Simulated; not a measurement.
Space group P6₃/mmc (No. 194); a = 4.3634 Å, b = 4.3634 Å, c = 4.7991 Å, α = 90.00°, β = 90.00°, γ = 120.00°

```
atom  site  symmetry       x       y       z
----  ----  --------  ------  ------  ------
N       2c      -6m2  0.3333  0.6667  0.2500
W       2a      -3m.  0.0000  0.0000  0.0000
W       2d      -6m2  0.6667  0.3333  0.2500
```

In a 2×2×2 supercell of the conventional cell, repeated periodically, the N atom at (0.3333, 0.6667, 0.2500) of the first cell is removed; no atom relaxes.

**Question.** What space group results, and how do the sites split?

**Answer.** Hexagonal, point group -6m2 (order 12, from 24), Pearson symbol hP47. Geometry alone; nothing is said of energy. Sites in one of the equivalent settings:

Space group P-6m2 (No. 187); a = 8.727 Å, b = 8.727 Å, c = 9.598 Å, α = 90.00°, β = 90.00°, γ = 120.00°

```json
[
 {"atom": "N", "site": "1b", "symmetry": "-6m2", "x": "0.0000", "y": "0.0000", "z": "0.5000"},
 {"atom": "N", "site": "3j", "symmetry": "mm2", "x": "0.0000", "y": "0.5000", "z": "0.0000"},
 {"atom": "N", "site": "3k", "symmetry": "mm2", "x": "0.5000", "y": "0.5000", "z": "0.5000"},
 {"atom": "N", "site": "6n", "symmetry": ".m.", "x": "0.1667", "y": "0.3333", "z": "0.2500"},
 {"atom": "N", "site": "2i", "symmetry": "3m.", "x": "0.6667", "y": "0.3333", "z": "0.2500"},
 {"atom": "W", "site": "6n", "symmetry": ".m.", "x": "0.3333", "y": "0.1667", "z": "0.1250"},
 {"atom": "W", "site": "6n", "symmetry": ".m.", "x": "0.3333", "y": "0.1667", "z": "0.3750"},
 {"atom": "W", "site": "2h", "symmetry": "3m.", "x": "0.3333", "y": "0.6667", "z": "0.1250"},
 {"atom": "W", "site": "2h", "symmetry": "3m.", "x": "0.3333", "y": "0.6667", "z": "0.3750"},
 {"atom": "W", "site": "2g", "symmetry": "3m.", "x": "0.0000", "y": "0.0000", "z": "0.2500"},
 {"atom": "W", "site": "6n", "symmetry": ".m.", "x": "0.5000", "y": "0.5000", "z": "0.2500"},
 {"atom": "W", "site": "3j", "symmetry": "mm2", "x": "0.1667", "y": "0.3333", "z": "0.0000"},
 {"atom": "W", "site": "3k", "symmetry": "mm2", "x": "0.1667", "y": "0.3333", "z": "0.5000"},
 {"atom": "W", "site": "1e", "symmetry": "-6m2", "x": "0.6667", "y": "0.3333", "z": "0.0000"},
 {"atom": "W", "site": "1f", "symmetry": "-6m2", "x": "0.6667", "y": "0.3333", "z": "0.5000"}
]
```

The structure was relaxed: PBE, not spin-polarised, no dispersion term. The cell is a decorated prototype, which may or may not be a known phase. Worked out with spglib and pymatgen to 0.01 Å.
